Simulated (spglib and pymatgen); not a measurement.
Simulated powder pattern, Cu Kα1, λ = 1.54056 Å (kinematic, ideal powder, no thermal factors, no anomalous dispersion; the 14 strongest lines at most, above 1 %, up to 2θ = 90°):

| 2θ (°) | I/Imax (%) |
|---|---|
| 21.25 | 18 |
| 25.76 | 14 |
| 33.63 | 61 |
| 33.89 | 64 |
| 40.12 | 100 |
| 43.06 | 79 |
| 43.27 | 25 |
| 48.69 | 48 |
| 52.96 | 20 |
| 64.37 | 21 |
| 65.02 | 14 |
| 71.16 | 22 |
| 73.21 | 31 |
| 74.78 | 21 |

To which candidate does the pattern belong?
A. TaTe4Os, Pmn2₁ (No. 31), a = 3.7731 Å, b = 12.5684 Å, c = 13.7570 Å, α = β = γ = 90.00°
B. TaBRu, Pmma (No. 51), a = 10.8224 Å, b = 3.1479 Å, c = 6.3143 Å, α = β = γ = 90.00°
C. Ta2B2Os, P4/mnc (No. 128), a = b = 5.9093 Å, c = 6.9103 Å, α = β = γ = 90.00°
D. Y3(B3Os4)2, Fmmm (No. 69), a = 5.5252 Å, b = 9.5793 Å, c = 17.6825 Å, α = β = γ = 90.00°

C, Ta2B2Os, P4/mnc (No. 128), a = b = 5.9093 Å, c = 6.9103 Å, α = β = γ = 90.00°

Other candidates: Y3(B3Os4)2, DFT-relaxed, Materials Project mp-571209; TaBRu, DFT-relaxed, Materials Project mp-1205358; TaTe4Os, DFT-relaxed, Materials Project mp-1190784.

Coordinates from mp-1189186 of the Materials Project (computed, not measured). By spglib and pymatgen, symprec 0.01 Å.
